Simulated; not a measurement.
Migration barriers of hydrogen in oxides: PBE bands (plane waves to 420 eV, PAW, climbing-image NEB) beside r2SCAN single points (500 eV) at the PBE geometries. Forward barriers of single hops from the lowest site run, static nuclei, no finite-size correction. The rows are a random draw from the bands that converged and passed our checks of state and shape. Saddle orders were checked for a part of the study's bands only and are not shown. Charge states are imposed. Spin-orbit coupling is left out.

| Defect | Route | Hop (Å), direction in the unit cell | End over start, densest mesh run (eV) | Cell and PBE mesh | r2SCAN k-points | PBE (eV) |
|---|---|---|---|---|---|---|
| interstitial H in rutile SnO2, charge +1 | H moves farthest | 1.77 along (-0.07, 0.13, 0.50) | 0.00 | 72 sites, one k-point at (0.250, 0.250, 0.250) | same mesh | 0.68 |
| interstitial H in rock-salt CaO, charge -1 | H moves farthest | 2.41 along (0.00, 0.00, -0.50) | 0.00 | 64 sites, Γ | same mesh | 1.14 |
| interstitial H in corundum, charge +1 | H moves farthest | 1.72 along (0.09, 0.39, 0.00) | 0.00 | 120 sites, Γ | same mesh | 0.80 |
| interstitial H in anatase TiO2, charge +1 | H moves farthest | 2.91 along (0.18, 0.00, -0.29) | 0.00 | 108 sites, Γ | same mesh | 1.03 |
| interstitial H in ferroelectric LiNbO3, charge +1 | H moves farthest | 2.35 along (-0.49, -0.41, 0.00) | 0.00 | 120 sites, Γ | same mesh | 1.08 |
| interstitial H in rutile SnO2, charge +1 | H moves farthest | 1.02 along (0.07, 0.20, 0.00) | 0.00 | 72 sites, one k-point at (0.250, 0.250, 0.250) | same mesh | 0.35 |
| interstitial H in Si2N2O (Cmc2_1), charge +1 | H moves farthest | 1.91 along (0.05, 0.32, -0.13) | 0.21 | 80 sites, Γ | same mesh | 1.57 |
| interstitial H in monoclinic HfO2, charge +1 | H moves farthest | 2.07 along (-0.20, 0.17, -0.33) | 0.04 | 96 sites, Γ | same mesh | 0.36 |

### Question
What does r2SCAN give for each row, and how does it differ from PBE over these rows?

### Answer
In the order of the rows: 0.78, 1.21, 0.88, 1.16, 1.19, 0.51, 1.68, 0.40 eV. Against PBE it lies higher in 8 of 8 rows and lower in 0 (differences over 0.03 eV). The mean difference is +0.10 eV (median +0.10) and the mean size 0.10 eV; the largest, +0.16 eV, is in row 6.
